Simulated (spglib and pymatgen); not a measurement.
Dy$_{2}$InGe$_{2}$ in P4/mbm

Space group P4/mbm (No. 127); a = b = 7.3852 Å, c = 4.1517 Å, α = β = γ = 90.00°

```json
[
 {"atom": "Dy", "site": "4h", "symmetry": "m.2m", "x": "0.1792", "y": "0.3208", "z": "0.5000"},
 {"atom": "In", "site": "2a", "symmetry": "4/m..", "x": "0.0000", "y": "0.0000", "z": "0.0000"},
 {"atom": "Ge", "site": "4g", "symmetry": "m.2m", "x": "0.3802", "y": "0.1198", "z": "0.0000"}
]
```

All Ge atoms are moved by 0.15 Å along [100], the rest is kept.

Problem. Give the symmetry of the changed crystal and its independent sites.

Solution. Orthorhombic, point group mm2 (order 4, from 16), Pearson symbol oP10. Sites in one of the equivalent settings:

Space group Pmc2₁ (No. 26); a = 4.1517 Å, b = 7.3852 Å, c = 7.3852 Å, α = 90.00°, β = 90.00°, γ = 90.00°

```tsv
atom	site	symmetry	x	y	z
Dy	2b	m..	0.5000	0.4292	0.1792
Dy	2b	m..	0.5000	0.0708	0.8208
In	2a	m..	0.0000	0.7500	0.0000
Ge	2a	m..	0.0000	0.1302	0.1401
Ge	2a	m..	0.0000	0.6302	0.4006
```

The structure is the DFT-relaxed one (GGA, GGA+U or r2SCAN) of Materials Project entry mp-569877. By spglib and pymatgen, symprec 0.01 Å.
